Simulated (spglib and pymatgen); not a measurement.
# Er₃Tl₂Cu₅S₈ in Cm

Space group Cm (No. 8); a = 13.8265 Å, b = 3.9082 Å, c = 14.4216 Å, α = γ = 90.00°, β = 111.26°

```tsv
atom	site	symmetry	x	y	z
Er	2a	m	0.4629	0.5000	0.5923
Er	2a	m	0.1662	0.5000	0.8273
Er	2a	m	0.3029	0.5000	0.2128
Tl	2a	m	0.0001	0.0000	0.9996
Tl	2a	m	0.1285	0.5000	0.4138
Cu	2a	m	0.2825	0.0000	0.0182
Cu	2a	m	0.3433	0.0000	0.4070
Cu	2a	m	0.0209	0.0000	0.2090
Cu	2a	m	0.2129	0.0000	0.6625
Cu	2a	m	0.4144	0.0000	0.7573
S	2a	m	0.4249	0.0000	0.1692
S	2a	m	0.1875	0.5000	0.0167
S	2a	m	0.3046	0.0000	0.8496
S	2a	m	0.1955	0.0000	0.2583
S	2a	m	0.4377	0.5000	0.4017
S	2a	m	0.3248	0.0000	0.5714
S	2a	m	0.1137	0.5000	0.6274
S	2a	m	0.0149	0.0000	0.7925
```

**Question.** Decompose the zone-centre vibrations into irreducible representations and say which are IR or Raman active.

**Answer.** Point group m, 18 atoms in the primitive cell, 54 modes. Γ = 36A' + 18A''. Acoustic: 2A' + A''. IR active: 34A' + 17A''. Raman active: 34A' + 17A''. Silent: none. (Labels as in phonopy's character tables, standard setting.)

The structure is the DFT-relaxed one (GGA, GGA+U or r2SCAN) of Materials Project entry mp-1189719. Worked out with spglib and pymatgen to 0.01 Å.
